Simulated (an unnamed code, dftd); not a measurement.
Reaction: C3H9N (SMILES CCCN) → CH3 (SMILES [CH3], doublet) + C2H6N (SMILES NC[CH2], doublet) (the C-C bond breaks)
Each species at its own B3LYP-D3(BJ)/def2-TZVP minimum (unnamed code), one conformer.

Wanted: bond dissociation energy (electronic), in kcal/mol. Radicals and triplets start from unrestricted determinants; spin-orbit coupling is neglected. Correlated methods leave the cores frozen. No relativity.

| level | program | bond dissociation energy (kcal/mol) |
|---|---|---|
| HF/cc-pVDZ | unnamed code | 66.5 |
| PBE-D4/def2-TZVPD | unnamed code + dftd4 | 94.1 |
| PBE0-D4/def2-TZVPD | unnamed code + dftd4 | 93.8 |
| CAM-B3LYP/def2-TZVPD | unnamed code | 91.5 |
| wB97X-V/def2-TZVPD | unnamed code | 97.2 |
| MP2/cc-pVDZ | unnamed code | 97.8 |
| MP2/cc-pVTZ | unnamed code | 99.5 |
| CCSDT(Q)/cc-pVDZ | unnamed code | 93.3 |
